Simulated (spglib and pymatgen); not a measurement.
CaGaCu in C2/m

Space group C2/m (No. 12); a = 10.057 Å, b = 4.422 Å, c = 7.205 Å, α = 90.00°, β = 132.90°, γ = 90.00°

| atom | site | symmetry | x | y | z |
|---|---|---|---|---|---|
| Ca | 4i | m | 0.0558 | 0.5000 | 0.3095 |
| Ga | 4i | m | 0.1703 | 0.0000 | 0.1033 |
| Cu | 4i | m | 0.1641 | 0.0000 | 0.7327 |

Task: List all atoms of the conventional cell.

Result: 12 atoms, in fractional coordinates:

```json
[
 {"atom": "Ca", "x": "0.0558", "y": "0.5000", "z": "0.3095"},
 {"atom": "Ca", "x": "0.4442", "y": "0.0000", "z": "0.6905"},
 {"atom": "Ca", "x": "0.5558", "y": "0.0000", "z": "0.3095"},
 {"atom": "Ca", "x": "0.9442", "y": "0.5000", "z": "0.6905"},
 {"atom": "Ga", "x": "0.1703", "y": "0.0000", "z": "0.1033"},
 {"atom": "Ga", "x": "0.3297", "y": "0.5000", "z": "0.8967"},
 {"atom": "Ga", "x": "0.6703", "y": "0.5000", "z": "0.1033"},
 {"atom": "Ga", "x": "0.8297", "y": "0.0000", "z": "0.8967"},
 {"atom": "Cu", "x": "0.1641", "y": "0.0000", "z": "0.7327"},
 {"atom": "Cu", "x": "0.3359", "y": "0.5000", "z": "0.2673"},
 {"atom": "Cu", "x": "0.6641", "y": "0.5000", "z": "0.7327"},
 {"atom": "Cu", "x": "0.8359", "y": "0.0000", "z": "0.2673"}
]
```

Structure: Materials Project mp-1227096, relaxed with DFT. Worked out with spglib and pymatgen to 0.01 Å.
